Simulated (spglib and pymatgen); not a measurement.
Rb₂LiTiF₆: a form to analyse

A powder of Rb2LiTiF6 is cubic.

Simulated powder pattern, Ag Kα, λ = 0.560885 Å (kinematic, ideal powder, no thermal factors, no anomalous dispersion; the 18 strongest lines at most, above 1 %, up to 2θ = 30°):

```
2θ (°)  I/Imax (%)
------  ----------
6.63            17
7.66            19
10.84          100
12.72          6.0
13.29           64
15.36           65
17.18           12
18.84           45
19.99          3.5
21.78           42
22.80          3.0
23.12          7.5
24.39           22
25.60           23
26.76           14
27.60          1.7
27.88          3.6
28.95           26
```

**Question.** What lattice and cell parameters give these lines?

**Answer.** With 1/d² = (h² + k² + l²)/a², the values of sin²θ stand in the ratios 3 : 4 : 8 : 11 : 12 : 16 : 20 : 24 : 27 : 32 : 35 : 36 : 40 : 44 : 48 : 51 : 52 : 56. Centring F, a = b = c = 8.3955 Å, α = β = γ = 90.00°. Lines: 6.63° (111), 7.66° (200), 10.84° (220), 12.72° (311), 13.29° (222), 15.36° (400), 17.18° (420), 18.84° (422), 19.99° (511)+(333), 21.78° (440), 22.80° (531), 23.12° (442)+(600), 24.39° (620), 25.60° (622), 26.76° (444), 27.60° (551)+(711), 27.88° (640), 28.95° (642). The structure behind the pattern has space group Fm-3m (No. 225); the lines alone need not fix it.

The structure is the DFT-relaxed one (GGA, GGA+U or r2SCAN) of Materials Project entry mp-1113704. Analysis: spglib and pymatgen, 0.01 Å.
